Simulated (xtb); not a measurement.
xtb input (GFN2-xTB):

```bash
xtb mol.xyz --gfn 2 --sp --chrg 1 --uhf 1
```
mol.xyz:
```
6

C     -1.10482799     0.00685239    -0.02645507
N      0.31271397    -0.00193952     0.00748792
C      1.47683890    -0.00915969     0.03536285
H     -1.46003960    -0.68901516    -0.78610308
H     -1.49901660    -0.29209176     0.94448251
H     -1.46200701     1.00852736    -0.26424163
```

Output:

```
-----------------------------------------------------------
     |                   =====================                   |
     |                           x T B                           |
     |                   =====================                   |
     |                         S. Grimme                         |
     |          Mulliken Center for Theoretical Chemistry        |
     |                    University of Bonn                     |
      -----------------------------------------------------------

   xtb is free software: you can redistribute it and/or modify it under
   the terms of the GNU Lesser General Public License as published by
   the Free Software Foundation, either version 3 of the License, or
   (at your option) any later version.

   xtb is distributed in the hope that it will be useful,
   but WITHOUT ANY WARRANTY; without even the implied warranty of
   MERCHANTABILITY or FITNESS FOR A PARTICULAR PURPOSE.  See the
   GNU Lesser General Public License for more details.

   Cite this work as:
   * C. Bannwarth, E. Caldeweyher, S. Ehlert, A. Hansen, P. Pracht,
     J. Seibert, S. Spicher, S. Grimme, WIREs Comput. Mol. Sci., 2020, 11,
     e01493. DOI: 10.1002/wcms.1493

   for GFN2-xTB:
   * C. Bannwarth, S. Ehlert and S. Grimme., J. Chem. Theory Comput., 2019,
     15, 1652-1671. DOI: 10.1021/acs.jctc.8b01176
   for GFN1-xTB:
   * S. Grimme, C. Bannwarth, P. Shushkov, J. Chem. Theory Comput., 2017,
     13, 1989-2009. DOI: 10.1021/acs.jctc.7b00118
   for GFN0-xTB:
   * P. Pracht, E. Caldeweyher, S. Ehlert, S. Grimme, ChemRxiv, 2019, preprint.
     DOI: 10.26434/chemrxiv.8326202.v1
   for GFN-FF:
   * S. Spicher and S. Grimme, Angew. Chem. Int. Ed., 2020, 59, 15665-15673.
     DOI: 10.1002/anie.202004239

   for ALPB and GBSA implicit solvation:
   * S. Ehlert, M. Stahn, S. Spicher, S. Grimme, J. Chem. Theory Comput.,
     2021, 17, 4250-4261. DOI: 10.1021/acs.jctc.1c00471

   for ddCOSMO and CPCM-X implicit solvation:
   * M. Stahn, S. Ehlert, S. Grimme, J. Phys. Chem. A,
     2023, XX, XXXX-XXXX. DOI: 10.1021/acs.jpca.3c04382

   for DFT-D4:
   * E. Caldeweyher, C. Bannwarth and S. Grimme, J. Chem. Phys., 2017,
     147, 034112. DOI: 10.1063/1.4993215
   * E. Caldeweyher, S. Ehlert, A. Hansen, H. Neugebauer, S. Spicher,
     C. Bannwarth and S. Grimme, J. Chem. Phys., 2019, 150, 154122.
     DOI: 10.1063/1.5090222
   * E. Caldeweyher, J.-M. Mewes, S. Ehlert and S. Grimme, Phys. Chem. Chem. Phys.
     2020, 22, 8499-8512. DOI: 10.1039/D0CP00502A

   for sTDA-xTB:
   * S. Grimme and C. Bannwarth, J. Chem. Phys., 2016, 145, 054103.
     DOI: 10.1063/1.4959605

   in the mass-spec context:
   * V. Asgeirsson, C. Bauer and S. Grimme, Chem. Sci., 2017, 8, 4879.
[...]
        12                         -0.0863148              -2.3487
        13                         -0.0290082              -0.7894
       ...                                ...                  ...
        15                          0.6641458              18.0723
      -------------------------------------------------------------
                  HL-Gap            0.1910876 Eh            5.1998 eV
             Fermi-level           -0.6822483 Eh          -18.5649 eV

 SCC (total)                   0 d,  0 h,  0 min,  0.002 sec
 SCC setup                      ...        0 min,  0.000 sec (  3.079%)
 Dispersion                     ...        0 min,  0.000 sec (  1.630%)
 classical contributions        ...        0 min,  0.000 sec (  0.579%)
 integral evaluation            ...        0 min,  0.000 sec ( 11.315%)
 iterations                     ...        0 min,  0.001 sec ( 62.627%)
 molecular gradient             ...        0 min,  0.000 sec ( 18.163%)
 printout                       ...        0 min,  0.000 sec (  2.278%)

         :::::::::::::::::::::::::::::::::::::::::::::::::::::
         ::                     SUMMARY                     ::
         :::::::::::::::::::::::::::::::::::::::::::::::::::::
         :: total energy              -8.071484534591 Eh    ::
         :: gradient norm              0.069090996282 Eh/a0 ::
         :: HOMO-LUMO gap              5.199758871276 eV    ::
         ::.................................................::
         :: SCC energy                -8.225687040690 Eh    ::
         :: -> isotropic ES            0.136718648995 Eh    ::
         :: -> anisotropic ES         -0.020427512864 Eh    ::
         :: -> anisotropic XC          0.021338652379 Eh    ::
         :: -> dispersion             -0.001340849665 Eh    ::
         :: repulsion energy           0.154202506099 Eh    ::
         :: add. restraining           0.000000000000 Eh    ::
         :: total charge               1.000000000002 e     ::
         :::::::::::::::::::::::::::::::::::::::::::::::::::::

           -------------------------------------------------
          |                Property Printout                |
           -------------------------------------------------

    * Orbital Energies and Occupations

         #    Occupation            Energy/Eh            Energy/eV
      -------------------------------------------------------------
         1        2.0000           -0.9659655             -26.2853
         2        2.0000           -0.9178673             -24.9764
         3        2.0000           -0.8334812             -22.6802
         4        2.0000           -0.8334812             -22.6802
         5        2.0000           -0.8254501             -22.4616
         6        1.9313           -0.7333703             -19.9560
         7        1.9313           -0.7333703             -19.9560
         8        1.1373           -0.7291472             -19.8411 (HOMO)
Note: The following floating-point exceptions are signalling: IEEE_DENORMAL
normal termination of xtb
         9                         -0.5380596             -14.6413 (LUMO)
        10                         -0.5380596             -14.6413
        11                         -0.2526440              -6.8748
        12                         -0.0863148              -2.3487
        13                         -0.0290082              -0.7894
        14                         -0.0290082              -0.7894
        15                          0.6641458              18.0723
      -------------------------------------------------------------
                  HL-Gap            0.1910876 Eh            5.1998 eV
             Fermi-level           -0.6822483 Eh          -18.5649 eV

     #   Z          covCN         q      C6AA      α(0)
     1   6 C        3.683    -0.077    22.180     6.744
     2   7 N        1.819     0.211    18.350     6.347
     3   6 C        0.911     0.218    29.607     9.107
     4   1 H        0.925     0.216     1.021     1.580
     5   1 H        0.925     0.216     1.021     1.580
     6   1 H        0.925     0.216     1.021     1.580

 Mol. C6AA /au·bohr⁶  :        303.948950
 Mol. C8AA /au·bohr⁸  :       7240.752470
 Mol. α(0) /au        :         26.937624

Wiberg/Mayer (AO) data.
largest (>0.10) Wiberg bond orders for each atom

 ---------------------------------------------------------------------------
     #   Z sym  total        # sym  WBO       # sym  WBO       # sym  WBO
 ---------------------------------------------------------------------------
     1   6 C    3.743 --     2 N    1.016     4 H    0.868     5 H    0.868
                             6 H    0.868     3 C    0.123
     2   7 N    3.753 --     3 C    2.718     1 C    1.016
     3   6 C    2.981 --     2 N    2.718     1 C    0.123
     4   1 H    0.923 --     1 C    0.868
     5   1 H    0.923 --     1 C    0.868
     6   1 H    0.923 --     1 C    0.868
 ---------------------------------------------------------------------------

Topologies differ in total number of bonds
Writing topology from bond orders to xtbtopo.mol

molecular dipole:
                 x           y           z       tot (Debye)
 q only:       -0.912       0.006      -0.022
   full:       -0.646       0.004      -0.015       1.644
molecular quadrupole (traceless):
                xx          xy          yy          xz          yz          zz
 q only:        5.246      -0.049      -2.625       0.188      -0.001      -2.621
  q+dip:        6.892      -0.064      -3.449       0.248      -0.002      -3.443
   full:        5.789      -0.054      -2.897       0.208      -0.001      -2.892

           -------------------------------------------------
          | TOTAL ENERGY               -8.071484534591 Eh   |
          | GRADIENT NORM               0.069090996282 Eh/α |
          | HOMO-LUMO GAP               5.199758871276 eV   |
           -------------------------------------------------

------------------------------------------------------------------------
------------------------------------------------------------------------
 total:
 SCF:
```
